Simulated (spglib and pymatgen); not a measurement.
Tm(SiPd)2: a form to analyse

The cell below is in an arbitrary setting: basis, origin, orientation and order of atoms are not standard.

```yaml
crystal:
  lattice:
    - [0.83375, -3.07425, -2.57093]
    - [-0.56839, 3.01304, -10.30468]
    - [3.10084, -4.07517, 2.61988]
  atoms:
    - { symbol: Pd, position: [0.91183, 0.47846, 0.59720] }
    - { symbol: Pd, position: [0.41183, 0.97846, 0.59720] }
    - { symbol: Si, position: [0.27694, 0.61335, 0.59720] }
    - { symbol: Si, position: [0.04672, 0.84357, 0.59720] }
    - { symbol: Tm, position: [0.66183, 0.22846, 0.59720] }
```

Question: Determine the space group and list the independent atoms.

Answer: Tetragonal, point group 4/mmm, Pearson symbol tI10; the primitive cell holds 5 atoms. Sites, in one of the equivalent choices of origin:

Space group I4/mmm (No. 139); a = b = 4.0934 Å, c = 9.9414 Å, α = β = γ = 90.00°

```json
[
 {"atom": "Tm", "site": "2a", "symmetry": "4/mmm", "x": "0.0000", "y": "0.0000", "z": "0.0000"},
 {"atom": "Si", "site": "4e", "symmetry": "4mm", "x": "0.0000", "y": "0.0000", "z": "0.3849"},
 {"atom": "Pd", "site": "4d", "symmetry": "-4m2", "x": "0.0000", "y": "0.5000", "z": "0.2500"}
]
```

The structure is the DFT-relaxed one (GGA, GGA+U or r2SCAN) of Materials Project entry mp-571485. (spglib and pymatgen; tolerance 0.01 Å.)
